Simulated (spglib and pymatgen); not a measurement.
Simulated powder pattern, Co Kα, λ = 1.79026 Å (kinematic, ideal powder, no thermal factors, no anomalous dispersion; the 14 strongest lines at most, above 1 %, up to 2θ = 90°):

| 2θ (°) | I/Imax (%) |
|---|---|
| 18.83 | 2.6 |
| 21.77 | 1.9 |
| 30.98 | 100 |
| 36.50 | 5.4 |
| 38.19 | 11 |
| 44.38 | 35 |
| 48.61 | 4.7 |
| 49.96 | 1.7 |
| 55.11 | 38 |
| 64.57 | 21 |
| 73.34 | 20 |
| 77.56 | 2.9 |
| 81.72 | 6.8 |
| 89.92 | 24 |

### Question
To which candidate does the pattern belong?
(A) Cs2LiScF6, Fm-3m (No. 225), a = b = c = 8.7915 Å, α = β = γ = 90.00°
(B) Cs2ScInI6, Fm-3m (No. 225), a = b = c = 12.5023 Å, α = β = γ = 90.00°
(C) Cs2ScInBr6, Fm-3m (No. 225), a = b = c = 11.6850 Å, α = β = γ = 90.00°
(D) Cs2ScInF6, Fm-3m (No. 225), a = b = c = 9.4795 Å, α = β = γ = 90.00°

### Answer
D, Cs2ScInF6, Fm-3m (No. 225), a = b = c = 9.4795 Å, α = β = γ = 90.00°

Other candidates: Cs2LiScF6, DFT-relaxed, Materials Project mp-1113081; Cs2ScInBr6, DFT-relaxed, Materials Project mp-1113520; Cs2ScInI6, DFT-relaxed, Materials Project mp-1113068.

The structure is the DFT-relaxed one (GGA, GGA+U or r2SCAN) of Materials Project entry mp-1113138. Analysis: spglib and pymatgen, 0.01 Å.
